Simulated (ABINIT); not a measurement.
# Parameter sweep on PbF2 (Fm-3m, 3 atoms in the cell)

```
PbF2
1.0
    0.00000     2.95854     2.95854
    2.95854     0.00000     2.95854
    2.95854     2.95854     0.00000
Pb F
1 2
Cartesian
  0.00000   0.00000   0.00000
  4.43781   4.43781   4.43781
  1.47927   1.47927   1.47927
```

Base run A: PBE, norm-conserving pseudopotentials (PseudoDojo nc-sr-05 PBE standard) (ABINIT), self-consistent single point.

Its settings: pseudos = [Pb.upf, F.upf]; ecut = 84 Ry; occopt = 1; ngkpt = 10 10 10; nshiftk = 1; shiftk = 0 0 0; potentials = PseudoDojo nc-sr-05 PBE standard; nband = 16; kptopt = 1; nstep = 100; tolvrs = 1e-10; diemac = 12.

The starting cell comes from a database of computed structures (which also holds hypothetical and non-ambient phases and stackings), without a prior relaxation at this level. Its lattice was rescaled by a random factor within 2.5 % of one. Spin-orbit coupling is off.

Run A gave: pressure (GPa) 2.86; gap on the mesh (eV) 4.444.

Runs:
- B: potentials: PseudoDojo nc-sr-05 PBE standard → PseudoDojo nc-sr-04 LDA standard [LDA (PW92)]
- C: potentials: PseudoDojo nc-sr-05 PBE standard → PseudoDojo nc-sr-04 PBEsol standard [PBEsol]
- D: ixc: default → 15 [RPBE]
- E: ixc: default → 14 [revPBE]
- F: ixc: default → -106131 [BLYP]
- G: ixc: default → 23 [Wu-Cohen GGA]
- H: ixc: default → -109134 [PW91]

**Question.** What does run F change against A?

**Answer.** The pressure goes from 2.86 to 5.33 GPa and the gap on the mesh goes from 4.444 to 4.512 eV.

**Question.** What does run C change against A?

**Answer.** The pressure goes from 2.86 to -0.90 GPa and the gap on the mesh goes from 4.444 to 4.331 eV.

**Question.** What does run G change against A?

**Answer.** The pressure goes from 2.86 to -0.83 GPa and the gap on the mesh goes from 4.444 to 4.322 eV.

```tsv
run	pressure (GPa)	gap on the mesh (eV)
A	2.86	4.444
B	-4.18	4.276
C	-0.90	4.331
D	6.02	4.595
E	5.22	4.560
F	5.33	4.512
G	-0.83	4.322
H	2.40	4.449
```
